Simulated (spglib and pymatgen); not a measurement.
Rb(InAu$_{2}$)$_{2}$ structure problem

The cell below is in an arbitrary setting: basis, origin, orientation and order of atoms are not standard.

```
Rb(InAu2)2
1.0
    8.91529    -8.91529     0.00000
   -4.45765    13.37294    -4.18261
    4.45765    -4.45765     4.18261
Au In Rb
8 4 2
Direct
  0.20769   0.12249   0.83906
  0.57423   0.12249   0.49934
  0.70769   0.42581   0.14238
  0.87755   0.12249   0.49934
  0.90437   0.12249   0.83906
  0.37755   0.42581   0.80266
  0.40437   0.81917   0.53574
  0.07423   0.81917   0.19602
  0.24855   0.12249   0.16920
  0.53337   0.12249   0.16920
  0.03337   0.40731   0.45402
  0.74855   0.83767   0.88438
  0.14096   0.62249   0.16920
  0.64096   0.62249   0.16920
```

Task: Find the space group, the conventional cell and the occupied Wyckoff positions.

Result: Tetragonal, point group 4/mmm, Pearson symbol tI28; the primitive cell holds 14 atoms. Sites, in one of the equivalent choices of origin:

Space group I4/mcm (No. 140); a = 8.9153 Å, b = 8.9153 Å, c = 8.3652 Å, α = 90.00°, β = 90.00°, γ = 90.00°

```json
[
 {"atom": "Rb", "site": "4a", "symmetry": "422", "x": "0.0000", "y": "0.0000", "z": "0.2500"},
 {"atom": "In", "site": "8h", "symmetry": "m.2m", "x": "0.3576", "y": "0.1424", "z": "0.0000"},
 {"atom": "Au", "site": "16l", "symmetry": "..m", "x": "0.1517", "y": "0.3483", "z": "0.1651"}
]
```

The structure is the DFT-relaxed one (GGA, GGA+U or r2SCAN) of Materials Project entry mp-20804. By spglib and pymatgen, symprec 0.01 Å.
